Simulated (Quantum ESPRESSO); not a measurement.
A self-consistent single point of Mg5Sn (P1, 6 atoms in the cell) with Quantum ESPRESSO

Method of the run: PBEsol, GBRV 1.5 ultrasoft (PBESOL) pseudopotentials (plane waves; Quantum ESPRESSO).

Input as run:

```fortran
&CONTROL
    calculation = 'scf',
    outdir = './tmp',
    pseudo_dir = './',
    tprnfor = .true.,
    tstress = .true.,
/
&SYSTEM
    ibrav = 0,
    nat = 6,
    ntyp = 2,
    ecutwfc = 40,
    ecutrho = 200,
    occupations = 'smearing',
    smearing = 'methfessel-paxton',
    degauss = 0.0099958,
/
&ELECTRONS
    conv_thr = 1.0e-11,
    mixing_beta = 0.7,
/
ATOMIC_SPECIES
Mg    24.3050  mg_pbesol_v1.4.uspp.F.UPF
Sn   118.7100  sn_pbesol_v1.4.uspp.F.UPF
CELL_PARAMETERS {angstrom}
   5.5939700000     0.0000000000     0.0000000000
  -2.7969850000     4.8445200000     0.0000000000
   0.0000000000     0.0000000000     5.0300900000
ATOMIC_POSITIONS {angstrom}
Mg   -0.9371438092    1.6470738212   -0.0309602040
Mg    1.8557436078    0.0121694342    0.0230478724
Mg    1.8528515253    3.1978385849    0.0022031794
Mg    2.8054263007    1.6426701526    2.5068358931
Mg   -0.0007048402    3.2123430778    2.5583339545
Sn    0.0177972156   -0.0230550707    2.4856743045
K_POINTS {automatic}
4 4 4  0 0 0
```

The program printed (abridged):

```
     G-vector sticks info
     --------------------
     sticks:   dense  smooth     PW     G-vecs:    dense   smooth      PW
     Sum        1531    1237    361                43861    31443    4917

     bravais-lattice index     =            0
     lattice parameter (alat)  =      10.5711  a.u.
     unit-cell volume          =     919.9056 (a.u.)^3
     number of atoms/cell      =            6
     number of atomic types    =            2
     number of electrons       =        64.00
     number of Kohn-Sham states=           38
     kinetic-energy cutoff     =      40.0000  Ry
     charge density cutoff     =     200.0000  Ry
     scf convergence threshold =      1.0E-11
     mixing beta               =       0.7000
     number of iterations used =            8  plain     mixing
     Exchange-correlation= SLA  PW   PSX  PSC
                           (   1   4  10   8   0   0   0)

     crystal axes: (cart. coord. in units of alat)
               a(1) = (   1.000000   0.000000   0.000000 )
               a(2) = (  -0.500000   0.866025   0.000000 )
               a(3) = (   0.000000   0.000000   0.899199 )

     reciprocal axes: (cart. coord. in units 2 pi/alat)
               b(1) = (  1.000000  0.577350 -0.000000 )
               b(2) = (  0.000000  1.154701  0.000000 )
               b(3) = (  0.000000 -0.000000  1.112101 )

     ./mg_pbesol_v1.4.uspp.F.UPF
     Pseudo is Ultrasoft, Zval = 10.0
     Using radial grid of  821 points,  7 beta functions with:
     Q(r) pseudized with  8 coefficients,  rinner =    1.200   1.200   1.200
                                                       1.200   1.200

     ./sn_pbesol_v1.4.uspp.F.UPF
     Pseudo is Ultrasoft + core correction, Zval = 14.0
     Using radial grid of  891 points,  6 beta functions with:
     Q(r) pseudized with  8 coefficients,  rinner =    1.350   1.350   1.350
                                                       1.350   1.350

     atomic species   valence    mass     pseudopotential
     Mg               10.00    24.30500     Mg( 1.00)
     Sn               14.00   118.71000     Sn( 1.00)

     No symmetry found

   Cartesian axes

     site n.     atom                  positions (alat units)
         1        Mg     tau(   1) = (  -0.1675275   0.2944374  -0.0055346  )
         2        Mg     tau(   2) = (   0.3317400   0.0021755   0.0041201  )
         3        Mg     tau(   3) = (   0.3312230   0.5716582   0.0003938  )
         4        Mg     tau(   4) = (   0.5015090   0.2936502   0.4481318  )
         5        Mg     tau(   5) = (  -0.0001260   0.5742510   0.4573378  )
         6        Sn     tau(   6) = (   0.0031815  -0.0041214   0.4443489  )

     number of k points=    36  Methfessel-Paxton smearing, width (Ry)=  0.0100
                       cart. coord. in units 2pi/alat
        k(    1) = (   0.0000000   0.0000000   0.0000000), wk =   0.0312500
        k(    2) = (   0.0000000   0.0000000   0.2780253), wk =   0.0625000
        k(    3) = (   0.0000000   0.0000000  -0.5560507), wk =   0.0312500
   [... 33 lines left out ...]

     Dense  grid:    43861 G-vectors     FFT dimensions: (  48,  48,  45)

     Smooth grid:    31443 G-vectors     FFT dimensions: (  45,  45,  40)

     Initial potential from superposition of free atoms

     starting charge      61.4988, renormalised to      64.0000

     Self-consistent Calculation

     iteration #  1     ecut=    40.00 Ry     beta= 0.70
     Davidson diagonalization with overlap
     ethr =  1.00E-02,  avg # of iterations =  7.0

     total energy              =    -784.12260821 Ry
     estimated scf accuracy    <       1.54718475 Ry

     iteration #  2     ecut=    40.00 Ry     beta= 0.70
     Davidson diagonalization with overlap
     ethr =  2.42E-03,  avg # of iterations =  2.0

     total energy              =    -784.50093335 Ry
     estimated scf accuracy    <       0.07177127 Ry

     iteration #  3     ecut=    40.00 Ry     beta= 0.70
     Davidson diagonalization with overlap
     ethr =  1.12E-04,  avg # of iterations =  4.0

     total energy              =    -784.50846142 Ry
     estimated scf accuracy    <       0.00699873 Ry

   [... 7 blocks of this kind left out ...]

     iteration # 11     ecut=    40.00 Ry     beta= 0.70
     Davidson diagonalization with overlap
     ethr =  4.33E-13,  avg # of iterations =  2.0

     total energy              =    -784.51036437 Ry
     estimated scf accuracy    <          1.6E-11 Ry

     iteration # 12     ecut=    40.00 Ry     beta= 0.70
     Davidson diagonalization with overlap
     ethr =  1.00E-13,  avg # of iterations =  2.0

     End of self-consistent calculation

          k = 0.0000 0.0000 0.0000 (  3967 PWs)   bands (ev):

   -69.0424 -69.0399 -68.8958 -68.8835 -68.8779 -36.0095 -36.0091 -36.0024
   -36.0003 -35.9981 -35.9978 -35.8673 -35.8560 -35.8550 -35.8531 -35.8498
   -35.8439 -35.8417 -35.8306 -35.8274 -14.4415 -14.4403 -14.4305 -14.4284
   -14.4276  -1.9952   3.1361   4.3818   4.5818   4.6360   5.9065   5.9172
     5.9464   5.9954   9.1856  10.6193  10.6634  10.7628

          k = 0.0000 0.0000 0.2780 (  3943 PWs)   bands (ev):

   -69.0424 -69.0399 -68.8958 -68.8835 -68.8779 -36.0097 -36.0093 -36.0018
   -36.0004 -35.9985 -35.9978 -35.8675 -35.8560 -35.8551 -35.8529 -35.8498
   -35.8438 -35.8416 -35.8306 -35.8274 -14.4415 -14.4403 -14.4309 -14.4285
   -14.4265  -1.7302   1.9422   4.3644   4.8365   4.8871   6.2350   6.2665
     6.3228   7.3181   8.2533   8.6773   8.8065   9.2447

   [... 34 blocks of this kind left out ...]

     the Fermi energy is     6.9626 ev

!    total energy              =    -784.51036437 Ry
     estimated scf accuracy    <          2.1E-12 Ry
     smearing contrib. (-TS)   =      -0.00134722 Ry
     internal energy E=F+TS    =    -784.50901715 Ry

     The total energy is F=E-TS. E is the sum of the following terms:
     one-electron contribution =    -572.73602254 Ry
     hartree contribution      =     285.38281337 Ry
     xc contribution           =    -125.59572703 Ry
     ewald contribution        =    -371.56008096 Ry

     convergence has been achieved in  12 iterations

     Forces acting on atoms (cartesian axes, Ry/au):

     atom    1 type  1   force =     0.00018112   -0.00521473    0.00420339
     atom    2 type  1   force =     0.00065680   -0.00084791   -0.00284568
     atom    3 type  1   force =     0.00054654    0.00495937   -0.00007283
     atom    4 type  1   force =     0.00017757   -0.00380848    0.00052761
     atom    5 type  1   force =     0.00095246    0.00227891   -0.00462337
     atom    6 type  2   force =    -0.00251449    0.00263283    0.00281089

     Total force =     0.011937     Total SCF correction =     0.000004

          total   stress  (Ry/bohr**3)                   (kbar)     P=        0.26
  -0.00004770   0.00000107   0.00000271           -7.02        0.16        0.40
   0.00000107  -0.00002342  -0.00000402            0.16       -3.45       -0.59
   0.00000271  -0.00000402   0.00007650            0.40       -0.59       11.25

   JOB DONE.
```

The run converged in 12 iterations.

The starting cell comes from a database of computed structures (which also holds hypothetical and non-ambient phases and stackings), without a prior relaxation at this level. Its atoms were displaced at random from the sites of space group no. 189.

Cost on one core of a shared machine: roughly 3 min.
